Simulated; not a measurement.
Ga(H)2(F)(HOMe) (CH6FGaO), SMILES OC.[F][GaH2] (of its parts, which are bonded in the computed structure), neutral, multiplicity 1.

Geometry optimised at TPSSh-D3(BJ)/def2-SVP. The structure was generated by enumeration; whether it is a known compound was not checked.

Two levels are set side by side: PBE/def2-SVPD and PBE0/def2-SVPD. Energy differences of separate SCF runs at the same geometry; the states with an electron removed or added have multiplicity 2 and 2. Differences are taken from unrounded values.

```
quantity                             PBE
---------------------------------  -----
vertical ionisation energy (eV)    10.06
vertical singlet–triplet gap (eV)   5.86
```

Q: These are the PBE values. What does PBE0 give? (An estimate is asked for; the answer gives what the named calculation found.)

A: 
```
quantity                            PBE0  PBE minus PBE0
---------------------------------  -----  --------------
vertical ionisation energy (eV)    10.49           -0.43
vertical singlet–triplet gap (eV)   6.36           -0.50
```
